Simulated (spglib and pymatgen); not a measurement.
Space group C2 (No. 5); a = 14.0413 Å, b = 8.1264 Å, c = 14.4209 Å, α = γ = 90.00°, β = 96.05°

```csv
atom,site,symmetry,x,y,z
Rb,4c,1,0.1661,0.4859,0.1178
Rb,4c,1,0.1616,0.4530,0.6194
Cr,4c,1,0.4991,0.4662,0.2497
Cr,2b,2,0.5000,0.4327,0.5000
Cr,2a,2,0.0000,0.0038,0.0000
I,4c,1,0.1665,0.9777,0.1642
I,4c,1,0.3326,0.4505,0.3363
I,4c,1,0.0848,0.6966,0.3975
I,4c,1,0.4205,0.2615,0.1062
I,4c,1,0.0764,0.1749,0.3918
I,4c,1,0.0825,0.2409,0.8963
```

Problem. Decompose the zone-centre vibrations into irreducible representations and say which are IR or Raman active.

Solution. Point group 2, 20 atoms in the primitive cell, 60 modes. Γ = 29A + 31B. Acoustic: A + 2B. IR active: 28A + 29B. Raman active: 28A + 29B. Silent: none. (Labels as in phonopy's character tables, standard setting.)

Structure: Materials Project mp-27442, relaxed with DFT. (spglib and pymatgen; tolerance 0.01 Å.)
